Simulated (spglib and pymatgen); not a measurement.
InGa(AgTe2)2 in I-4

Space group I-4 (No. 82); a = b = 6.5033 Å, c = 12.6249 Å, α = β = γ = 90.00°

```tsv
atom	site	symmetry	x	y	z
In	2b	-4..	0.0000	0.0000	0.5000
Ga	2c	-4..	0.0000	0.5000	0.2500
Ag	2d	-4..	0.5000	0.0000	0.2500
Ag	2a	-4..	0.0000	0.0000	0.0000
Te	8g	1	0.2431	0.2615	0.3699
```

In the conventional cell, repeated periodically, the Ag atom at (0.0000, 0.0000, 0.0000) of the first cell is replaced by Sc; no atom relaxes.

Question: What space group results, and how do the sites split?

Answer: Tetragonal, point group -4 (order 4, from 4), Pearson symbol tP16. (No energy is implied.) Sites in one of the equivalent settings:

Space group P-4 (No. 81); a = 6.5033 Å, b = 6.5033 Å, c = 12.6249 Å, α = 90.00°, β = 90.00°, γ = 90.00°

| atom | site | symmetry | x | y | z |
|---|---|---|---|---|---|
| In | 1c | -4.. | 0.5000 | 0.5000 | 0.0000 |
| Ga | 2g | 2.. | 0.0000 | 0.5000 | 0.2500 |
| Ag | 2g | 2.. | 0.5000 | 0.0000 | 0.2500 |
| Sc | 1a | -4.. | 0.0000 | 0.0000 | 0.0000 |
| Te | 4h | 1 | 0.2431 | 0.2615 | 0.3699 |
| Te | 4h | 1 | 0.2385 | 0.7431 | 0.1301 |
| In | 1b | -4.. | 0.0000 | 0.0000 | 0.5000 |
| Ag | 1d | -4.. | 0.5000 | 0.5000 | 0.5000 |

Coordinates from mp-1223856 of the Materials Project (computed, not measured). By spglib and pymatgen, symprec 0.01 Å.
